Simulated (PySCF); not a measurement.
Gas-phase reaction: 3 F₂ + O₃ ⇌ 3 F₂O

Computed with PySCF and rigid-rotor harmonic-oscillator thermochemistry at 1 bar. 'Table' is the NASA 1993 thermochemical table (part measured, part estimated). After a fit of one offset per element over all species, the range-separated, M06-2X, PBE0/def2-QZVP and CCSD(T)/def2-TZVPP enthalpies, where run, lie to one side of the table for O₃ (+19 kJ/mol): a fault of the table's entry, another state or a shared error of the levels is possible; this was not checked at source. † marks an energy on the PBE0/def2-TZVP geometry and frequencies; other levels use their own. CCSD(T) freezes the core. 6-31G* has spherical d functions here. All species are closed-shell singlets. CCSD(T) isn't extrapolated to the basis-set limit. Strong static correlation: O₃. The table's entry may be an old estimate for F₂O (not checked at source). Warning, large T1 diagnostic: O₃ (CCSD(T)/def2-SVP†).

| level | ΔH°(298 K), kJ |
|---|---|
| table | -68.2 |
| BLYP/def2-TZVP† | -104.6 |
| CCSD(T)/def2-SVP† | ? |
| HF/6-31G* | -171.1 |
| PBE/def2-TZVP† | ? |
| LDA/def2-TZVP† | ? |

Complete the blanks.


- CCSD(T)/def2-SVP†, ΔH°(298 K), kJ: -43.3
- PBE/def2-TZVP†, ΔH°(298 K), kJ: -112.2
- LDA/def2-TZVP†, ΔH°(298 K), kJ: -152.3
